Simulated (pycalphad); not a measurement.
An equivalent pycalphad script:

```python
from pycalphad import Database, equilibrium, calculate, variables as v
import numpy as np
db = Database('COST507.tdb')
comps = ['FE', 'CU', 'VA']
phases = ['BCC_A2', 'FCC_A1', 'LIQUID']
eq = equilibrium(db, comps, phases, {v.X('CU'): 0.0116, v.T: np.arange(1950, 499, -50), v.P: 101325, v.N: 1}, output=['HM', 'SM'])
```

Source of the numbers: pycalphad with the COST 507 light-alloy database (1999); pressure 1 atm. The database dates from 1999; later assessments differ in places, in temperatures and in the compounds included. Phase fractions are per mole of atoms. Diffusion is slow at the low end, where real alloys seldom reach equilibrium.

Results at three of the temperatures:

```
T = 1600.00 K, P = 101325 Pa, N = 1 mol of atoms
G = -89788 J/mol, H = 49731 J/mol, S = 87.20 J/(mol K)  (SER reference)
chemical potentials (J/mol): Fe -89482, Cu -115871
phase             fraction      x(Fe)      x(Cu)
FCC_A1              1.0000     0.9884     0.0116
```

```
T = 1050.00 K, P = 101325 Pa, N = 1 mol of atoms
G = -45820 J/mol, H = 28063 J/mol, S = 70.37 J/(mol K)  (SER reference)
chemical potentials (J/mol): Fe -45775, Cu -49685
phase             fraction      x(Fe)      x(Cu)
BCC_A2              0.9986     0.9898     0.0102
FCC_A1              0.0014     0.0082     0.9918
```

```
T = 850.00 K, P = 101325 Pa, N = 1 mol of atoms
G = -32870 J/mol, H = 17670 J/mol, S = 59.46 J/(mol K)  (SER reference)
chemical potentials (J/mol): Fe -32823, Cu -36894
phase             fraction      x(Fe)      x(Cu)
BCC_A2              0.9901     0.9983     0.0017
FCC_A1              0.0099     0.0015     0.9985
```

Changes of the phase set, refined by bisection:

```
T (K)      phases above     phases below
------  ---------------  ---------------
1806.8           LIQUID  BCC_A2 + LIQUID
1805.7  BCC_A2 + LIQUID           BCC_A2
1687.3           BCC_A2  BCC_A2 + FCC_A1
1686.1  BCC_A2 + FCC_A1           FCC_A1
1149.8           FCC_A1  BCC_A2 + FCC_A1
1133.9  BCC_A2 + FCC_A1           BCC_A2
1067.3           BCC_A2  BCC_A2 + FCC_A1
```

FCC_A1 is fcc; BCC_A2 is bcc.
